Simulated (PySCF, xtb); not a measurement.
C2H3BO3, SMILES O=C1COB1O. The values are those of a single conformer.

Harmonic wavenumbers (cm⁻¹) from GFN2-xTB in xtb at its own minimum, in rising order: 139, 244, 254, 495, 534, 565, 627, 703, 876, 887, 947, 1028, 1091, 1128, 1209, 1399, 1427, 1840, 2956, 2964, 3624.

**Question.** What does PySCF with TPSSh-D3(BJ)/def2-SVP give at its own minimum? (The exact figures need the calculation; the answer reports its results.)

**Answer.** 157, 254, 287, 499, 499, 616, 648, 695, 920, 943, 969, 1001, 1154, 1194, 1308, 1462, 1549, 1877, 3050, 3121, 3836. Paired by order, the mean absolute difference is 59 cm⁻¹ and the zero-point energies are 35.7 and 37.2 kcal/mol.
